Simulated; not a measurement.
Worked example: self-consistent single point of CdS (R3m, 2 atoms in the cell) in the unnamed code.

Level of theory: PBE, harder PAW files (source: dft) (plane waves; the unnamed code).

```yaml
crystal:
  lattice:
    - [0.00000, 2.89545, 2.89545]
    - [2.89545, 0.00000, 2.89545]
    - [2.89545, 2.89545, 0.00000]
  atoms:
    - { symbol: Cd, position: [0.00498, 0.00498, 0.00498] }
    - { symbol: S, position: [0.25000, 0.25000, 0.25000] }
```

Reference input (self-consistent single point, DFT, PBE, plane waves, default PAW files): basis.ecutwfc = 420 eV; kpoints.mp_grid.grid = 7 7 7; hamiltonian.xc = pbe; hamiltonian.pseudopotentials = {kind: paw} (the program's default PAW files); scf.occupations.method = fermi_dirac; scf.occupations.width = 0.02 eV. This run's input differs from it in these lines:

Input for the unnamed code:
```diff
@@ -9,3 +9,3 @@
 basis:
-  ecutwfc: 420.0
+  ecutwfc: 365.0
 kpoints:
@@ -17,2 +17,3 @@
     kind: paw
+    source: dft
 scf:
```

Output, abridged:

```
SCF iter   1: F=—  HF=-9158.892198 eV  |F-HF|=—  |Δ(HF+E_count)|=         —  Δρ=3.11e-2  dr2=3.48e-1  ethr=3.10e-3  ⟨swp⟩=5.1  Hψ=3967  notcnv=0
all-band conjugate gradients solve this SCF's bands
preconditioner: auto → none
SCF iter   2: F=—  HF=-9158.824843 eV  |F-HF|=—  |Δ(HF+E_count)|=   6.74e-2  Δρ=1.44e-2  dr2=3.83e-2  ethr=1.34e-3  ⟨swp⟩=2.9  Hψ=1667  notcnv=0
SCF iter   3: F=—  HF=-9158.826531 eV  |F-HF|=—  |Δ(HF+E_count)|=   1.69e-3  Δρ=5.50e-3  dr2=6.29e-3  ethr=1.47e-4  ⟨swp⟩=2.9  Hψ=1200  notcnv=0
SCF iter   4: F=—  HF=-9158.827591 eV  |F-HF|=—  |Δ(HF+E_count)|=   1.06e-3  Δρ=8.90e-4  dr2=3.95e-4  ethr=2.42e-5  ⟨swp⟩=3.0  Hψ=1320  notcnv=0
SCF iter   5: F=—  HF=-9158.827482 eV  |F-HF|=—  |Δ(HF+E_count)|=   1.09e-4  Δρ=2.24e-4  dr2=1.06e-5  ethr=1.52e-6  ⟨swp⟩=2.0  Hψ=1100  notcnv=0
SCF iter   6: F=—  HF=-9158.827497 eV  |F-HF|=—  |Δ(HF+E_count)|=   1.53e-5  Δρ=2.19e-5  dr2=1.47e-7  ethr=4.06e-8  ⟨swp⟩=2.0  Hψ=1256  notcnv=0
SCF iter   7: F=-9158.827498 eV  HF=-9158.827498 eV  |F-HF|=1.43e-8  |Δ(HF+E_count)|=   2.18e-7  Δρ=4.82e-6  dr2=7.43e-9  ethr=3.85e-10  ⟨swp⟩=5.4  Hψ=3242  notcnv=0
SCF 1 converged in 7 iterations: F = -9158.827498 eV  dr2 = 7.43e-9
Free energy (F): -9158.827498 eV
Internal energy: -9158.827498 eV  (E = F + TS)
E sigma→0 (E₀):  -9158.827498 eV
Fermi energy:    7.798218 eV
--- Forces (eV/Å), atoms counted from 1 ---
  atom   1  Cd    -0.17814340    -0.17814340    -0.17814340
  atom   2  S      0.17812112     0.17812112     0.17812112
--- Stress (GPa, compression-positive) ---
        4.424928       0.806717       0.806717
        0.806717       4.424928       0.806717
        0.806717       0.806717       4.424928
  P = ⅓ Tr σ = 4.4249 GPa (44.249 kbar)
  The stress holds the Pulay correction. Without it, at fixed plane waves, as pw.x and ABINIT print it: P = -6.6041 GPa
```

The run converged in 7 iterations. Against the reference run the pressure moves little (4.43 to 4.42 GPa), the largest force stays at 0.309 eV/Å and the gap on the mesh goes from 1.186 to 1.200 eV.

The starting cell has typed, rounded lattice constants, without a prior relaxation at this level. Its lattice was rescaled by up to half a per cent. One atom was moved a little off its site on purpose. The unnamed code's pressure includes its estimate of the finite-basis (Pulay) stress. Without the estimate this run gives -6.60 GPa. The cutoff lies below the one recommended for these files.
